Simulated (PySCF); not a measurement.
Gas-phase reaction: GeF2 + 3 HF + 2 Ge2H6 ⇌ 5 GeH3F

Computed with PySCF and rigid-rotor harmonic-oscillator thermochemistry at 1 bar. † marks an energy on the PBE0/def2-TZVP geometry and frequencies; other levels use their own. 6-31G* has spherical d functions here. All species are closed-shell singlets. B3LYP is the form with VWN-RPA correlation. Ge: all electrons, no relativistic terms. The harmonic model lacks anharmonicity and excited electronic states, which grow with temperature; levels with a mode under 35 cm⁻¹ are left out. Internal rotation in Ge2H6 is treated as a harmonic vibration of one conformer, which makes the entropy rough.

```csv
level,"ΔE electronic, kJ","ΔH°(298 K), kJ","ΔS°(298 K), J/K","ΔG°(1600 K), kJ"
B3LYP/6-31G*,-200,-205,-135,38
HF/6-31G*,-241,-246,-131,-4
M06-2X/def2-TZVP†,-191,-199,-132,38
PBE/def2-SVP,-145,-153,-134,87
PBE0/def2-SVP†,-142,-150,-132,87
LDA/def2-TZVP†,-96,-104,-132,133
ωB97M-V/def2-TZVP†,-124,-132,-132,105
```
ΔH° is lowest at HF/6-31G* and highest at LDA/def2-TZVP†. No reference value is set beside these.
